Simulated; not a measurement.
Pair distribution function (total) of Si (diamond structure), cell Si64, begun in the crystal structure [in the run: it stayed crystalline; mean temperature 294 K (target 300 K); density 2.28 g/cm³; Γ point only, which a denser mesh shifts by -0.8 GPa in pressure and 0.03 eV/Å in forces], from MD at 294 K. All values below come from r2SCAN (plane waves, PAW). Volume per atom 20.41 Å³, mean pressure -0.1 GPa.

(r (Å), g(r)): (1.50, 0.00); (1.54, 0.00); (1.58, 0.00); (1.62, 0.00); (1.66, 0.00); (1.70, 0.00); (1.74, 0.00); (1.78, 0.00); (1.82, 0.00); (1.86, 0.00); (1.90, 0.00); (1.94, 0.00); (1.98, 0.00); (2.02, 0.00); (2.06, 0.00); (2.10, 0.00); (2.14, 0.00); (2.18, 0.01); (2.22, 0.08); (2.26, 0.91); (2.30, 3.90); (2.34, 8.06); (2.38, 8.40); (2.42, 5.26); (2.46, 1.87); (2.50, 0.41); (2.54, 0.05); (2.58, 0.01); (2.62, 0.00); (2.66, 0.00); (2.70, 0.00); (2.74, 0.00); (2.78, 0.00); (2.82, 0.00); (2.86, 0.00); (2.90, 0.00); (2.94, 0.00); (2.98, 0.00); (3.02, 0.00); (3.06, 0.00); (3.10, 0.00); (3.14, 0.00); (3.18, 0.00); (3.22, 0.00); (3.26, 0.00); (3.30, 0.00); (3.34, 0.00); (3.38, 0.00); (3.42, 0.00); (3.46, 0.00); (3.50, 0.00); (3.54, 0.01); (3.58, 0.04); (3.62, 0.14); (3.66, 0.44); (3.70, 1.00); (3.74, 2.23); (3.78, 3.74); (3.82, 5.21); (3.86, 5.95); (3.90, 5.38); (3.94, 4.03); (3.98, 2.49); (4.02, 1.25); (4.06, 0.49); (4.10, 0.18); (4.14, 0.04); (4.18, 0.02); (4.22, 0.04); (4.26, 0.12); (4.30, 0.30); (4.34, 0.70); (4.38, 1.31); (4.42, 2.06); (4.46, 2.93); (4.50, 3.46); (4.54, 3.69); (4.58, 3.20); (4.62, 2.53); (4.66, 1.68); (4.70, 0.97); (4.74, 0.46); (4.78, 0.20); (4.82, 0.05); (4.86, 0.02); (4.90, 0.00); (4.94, 0.00); (4.98, 0.00); (5.02, 0.00); (5.06, 0.00)

Task: From these data, give where the first shell ends and the number of neighbours in it.

Result: g is nil from 2.6 to 3.5 Å, so any cut there serves; 4.0 neighbours in the shell, from n = 4πρ∫r²g(r)dr.
